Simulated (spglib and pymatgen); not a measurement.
Space group C2/c (No. 15); a = 14.010 Å, b = 5.377 Å, c = 14.913 Å, α = γ = 90.00°, β = 91.15°

| atom | site | symmetry | x | y | z |
|---|---|---|---|---|---|
| Ba | 8f | 1 | 0.1894 | 0.0444 | 0.1216 |
| Mn | 4e | 2 | 0.0000 | 0.5450 | 0.2500 |
| Mn | 4b | -1 | 0.0000 | 0.5000 | 0.0000 |
| Ga | 8f | 1 | 0.1193 | 0.0037 | 0.8744 |
| F | 8f | 1 | 0.3711 | 0.2012 | 0.0465 |
| F | 8f | 1 | 0.0567 | 0.4172 | 0.1285 |
| F | 8f | 1 | 0.3355 | 0.2853 | 0.2219 |
| F | 8f | 1 | 0.0056 | 0.1105 | 0.6586 |
| F | 8f | 1 | 0.2481 | 0.0573 | 0.4106 |
| F | 8f | 1 | 0.1201 | 0.2783 | 0.2973 |
| F | 8f | 1 | 0.0821 | 0.1708 | 0.4805 |

### Question
Treat the ions as point charges Ba +2, Mn +2, Ga +3, F -1: what are the Madelung potentials and the lattice sum per formula unit?

### Answer
Ewald energy -124.37 eV per BaMnGaF7 (-12000 kJ/mol). Potentials: Ba (8f) -17.10 V, Mn (4e) -20.81 V, Mn (4b) -21.21 V, Ga (8f) -30.51 V, F (8f at 0.371, 0.201, 0.046) 12.08 V, F (8f at 0.057, 0.417, 0.128) 9.99 V, F (8f at 0.335, 0.285, 0.222) 11.58 V, F (8f at 0.006, 0.111, 0.659) 12.15 V, F (8f at 0.248, 0.057, 0.411) 11.04 V, F (8f at 0.120, 0.278, 0.297) 11.82 V, F (8f at 0.082, 0.171, 0.481) 12.33 V (zero of potential: the cell average). This is the point-charge term alone, without repulsion, polarisation or covalency.

Structure: Materials Project mp-622203, relaxed with DFT. Worked out with spglib and pymatgen to 0.01 Å.
